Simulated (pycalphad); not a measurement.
Computed with pycalphad from the COST 507 light-alloy database (1999), at 1 atm. The data set is of 1999 and partly superseded. Phase fractions are per mole of atoms.

Give the equilibrium state of Mg-1.83Cu-1.58Al (at.%) at 630 K.


```
T = 630.00 K, P = 101325 Pa, N = 1 mol of atoms
G = -25156 J/mol, H = 8129 J/mol, S = 52.83 J/(mol K)  (SER reference)
chemical potentials (J/mol): Mg -24234, Cu -58921, Al -42430
phase             fraction      x(Mg)      x(Cu)      x(Al)
HCP_A3              0.9542     0.9962   2.34e-05     0.0038
LAVES_C15           0.0458     0.3340     0.3991     0.2669
```

Give the equilibrium state of Mg-1.83Cu-1.58Al (at.%) at 890 K.

LIQUID, fraction 0.680, with 2.7 Cu, 2.1 Al at.%; HCP_A3, fraction 0.320, with 0.01 Cu, 0.52 Al at.%.

Database names, with the compositions (at.%) that they take in these runs: LAVES_C15: Cu 39-42 Mg 33 Al 24-27. HCP_A3 is hcp.
